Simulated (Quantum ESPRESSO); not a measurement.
**Refining one setting for SiO2 (P3_121, 9 atoms in the cell)**

```
CELL_PARAMETERS angstrom
      4.84420     0.00000     0.00000
     -2.42210     4.19520     0.00000
      0.00000     0.00000     5.35309
ATOMIC_POSITIONS crystal
  Si 0.53109 0.53109 0.00000
  Si 0.46891 0.00000 0.33333
  Si 0.00000 0.46891 0.66667
  O  0.26922 0.41339 0.78489
  O  0.58661 0.85583 0.11822
  O  0.14417 0.73078 0.45156
  O  0.41339 0.26922 0.21511
  O  0.85583 0.58661 0.88178
  O  0.73078 0.14417 0.54844
```

Level of theory: PBE, GBRV 1.5 ultrasoft (PBE) pseudopotentials (plane waves; Quantum ESPRESSO 7.5).

The starting cell comes from a database of computed structures (which also holds hypothetical and non-ambient phases and stackings), without a prior relaxation at this level. Its lattice was rescaled by a random factor within 2.5 % of one. In the base run, with a pressure of about 16 GPa the cell is away from its equilibrium volume at this level.

Held fixed: ecutwfc = 40 Ry; occupations = smearing; smearing = gaussian; degauss = 0.000734986 Ry; potentials = {Si: si_pbe_v1.uspp.F.UPF, O: o_pbe_v1.2.uspp.F.UPF}; K_POINTS = automatic 4 4 3 0 0 0; conv_thr = 1e-10 Ry.

ΔF is the free energy per atom less that of the last row (640 Ry).

```tsv
ecutrho	ΔF (meV/atom)	pressure (GPa)	largest force (eV/Å)	gap on the mesh (eV)	iterations
80 Ry	-16.3	16.92	0.824	6.317	12
120 Ry	-2.2	15.63	0.830	6.321	13
160 Ry	0.13	15.54	0.834	6.317	12
200 Ry	0.09	15.56	0.833	6.317	12
240 Ry	-0.02	15.54	0.833	6.317	12
320 Ry	-0.07	15.53	0.833	6.317	12
400 Ry	0.03	15.54	0.833	6.317	12
480 Ry	-0.06	15.55	0.833	6.317	12
640 Ry	0.00	15.54	0.833	6.317	12
```

Gap on the mesh within 0.02 eV of the last row: from ecutrho = 80 Ry on, the coarsest one. The value it settles on is 6.317 eV at this level of theory and with the other settings as held.

Gaps are taken between levels on the mesh.
